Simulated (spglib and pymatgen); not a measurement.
A powder of V3S is tetragonal.

Simulated powder pattern, Cu Kα, λ = 1.54184 Å (kinematic, ideal powder, no thermal factors, no anomalous dispersion; the 18 strongest lines at most, above 1 %, up to 2θ = 90°):

```json
[
 {"2θ (°)": "39.86", "I/Imax (%)": "92"},
 {"2θ (°)": "40.68", "I/Imax (%)": "52"},
 {"2θ (°)": "42.14", "I/Imax (%)": "58"},
 {"2θ (°)": "42.98", "I/Imax (%)": "31"},
 {"2θ (°)": "44.39", "I/Imax (%)": "13"},
 {"2θ (°)": "44.45", "I/Imax (%)": "100"},
 {"2θ (°)": "48.63", "I/Imax (%)": "38"},
 {"2θ (°)": "49.38", "I/Imax (%)": "16"},
 {"2θ (°)": "50.65", "I/Imax (%)": "11"},
 {"2θ (°)": "63.55", "I/Imax (%)": "14"},
 {"2θ (°)": "70.80", "I/Imax (%)": "12"},
 {"2θ (°)": "71.82", "I/Imax (%)": "10"},
 {"2θ (°)": "72.29", "I/Imax (%)": "14"},
 {"2θ (°)": "73.44", "I/Imax (%)": "11"},
 {"2θ (°)": "75.49", "I/Imax (%)": "15"},
 {"2θ (°)": "76.66", "I/Imax (%)": "10"},
 {"2θ (°)": "84.42", "I/Imax (%)": "14"},
 {"2θ (°)": "86.01", "I/Imax (%)": "10"}
]
```

Q: What lattice and cell parameters give these lines?

A: Centring I, a = 9.410 Å, b = 9.410 Å, c = 4.530 Å, α = 90.00°, β = 90.00°, γ = 90.00°. Lines: 39.86° (321), 40.68° (330), 42.14° (112), 42.98° (420), 44.39° (202), 44.45° (411), 48.63° (222), 49.38° (510), 50.65° (312), 63.55° (611), 70.80° (710)+(550), 71.82° (532), 72.29° (323), 73.44° (602), 75.49° (413), 76.66° (721), 84.42° (552)+(712), 86.01° (741)+(811). The structure behind the pattern has space group I-42m (No. 121); the lines alone need not fix it.

Coordinates from mp-7945 of the Materials Project (computed, not measured). Worked out with spglib and pymatgen to 0.01 Å.
